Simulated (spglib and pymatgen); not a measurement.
Tb(Al2Fe)4 structure problem

A powder of Tb(Al2Fe)4 is tetragonal.

Simulated powder pattern, Mo Kα, λ = 0.71073 Å (kinematic, ideal powder, no thermal factors, no anomalous dispersion; the 18 strongest lines at most, above 1 %, up to 2θ = 45°):

```tsv
2θ (°)	I/Imax (%)
6.61	42
9.42	41
13.25	42
13.29	59
14.82	28
16.28	46
18.78	71
18.81	79
18.90	100
21.13	19
22.16	19
24.95	16
26.76	41
29.90	16
30.07	20
32.84	21
32.90	27
38.15	21
```

Q: Index the lines and give the lattice centring and cell parameters.

A: Centring I, a = b = 8.714 Å, c = 4.989 Å, α = β = γ = 90.00°. Lines: 6.61° (110), 9.42° (101), 13.25° (220), 13.29° (211), 14.82° (310), 16.28° (301), 18.78° (400), 18.81° (321), 18.90° (202), 21.13° (222), 22.16° (312), 24.95° (431)+(501), 26.76° (422), 29.90° (620), 30.07° (323), 32.84° (631), 32.90° (602), 38.15° (642). The structure behind the pattern has space group I4/mmm (No. 139); the lines alone need not fix it.

The structure is the DFT-relaxed one (GGA, GGA+U or r2SCAN) of Materials Project entry mp-3546. By spglib and pymatgen, symprec 0.01 Å.
